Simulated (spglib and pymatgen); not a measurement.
WO₃ structure problem

Here is the system:

```yaml
crystal:
  lattice:
    - [5.23658, 0.00000, 0.00000]
    - [0.00000, 5.23658, 0.00000]
    - [0.00000, 0.00000, 7.89916]
  atoms:
    - { symbol: W, position: [0.00000, 0.50000, 0.21666] }
    - { symbol: W, position: [0.50000, 0.00000, 0.28334] }
    - { symbol: W, position: [0.50000, 0.00000, 0.78334] }
    - { symbol: W, position: [0.00000, 0.50000, 0.71666] }
    - { symbol: O, position: [0.29705, 0.29705, 0.75000] }
    - { symbol: O, position: [0.20295, 0.79705, 0.75000] }
    - { symbol: O, position: [0.70295, 0.70295, 0.75000] }
    - { symbol: O, position: [0.79705, 0.20295, 0.75000] }
    - { symbol: O, position: [0.20295, 0.20295, 0.25000] }
    - { symbol: O, position: [0.29705, 0.70295, 0.25000] }
    - { symbol: O, position: [0.79705, 0.79705, 0.25000] }
    - { symbol: O, position: [0.70295, 0.29705, 0.25000] }
    - { symbol: O, position: [0.00000, 0.50000, 0.99419] }
    - { symbol: O, position: [0.50000, 0.00000, 0.50581] }
    - { symbol: O, position: [0.50000, 0.00000, 0.00581] }
    - { symbol: O, position: [0.00000, 0.50000, 0.49419] }
```

**Question.** Find the space group, the conventional cell and the occupied Wyckoff positions.

**Answer.** Tetragonal, point group 4/mmm, Pearson symbol tP16; the primitive cell holds 16 atoms. Sites, in one of the equivalent choices of origin:

Space group P4/ncc, origin choice 1 (No. 130); a = 5.237 Å, b = 5.237 Å, c = 7.899 Å, α = 90.00°, β = 90.00°, γ = 90.00°

| atom | site | symmetry | x | y | z |
|---|---|---|---|---|---|
| W | 4c | 4.. | 0.0000 | 0.5000 | 0.2167 |
| O | 8f | ..2 | 0.2030 | 0.2030 | 0.2500 |
| O | 4c | 4.. | 0.5000 | 0.0000 | 0.0058 |

Coordinates from mp-18773 of the Materials Project (computed, not measured). (spglib and pymatgen; tolerance 0.01 Å.)
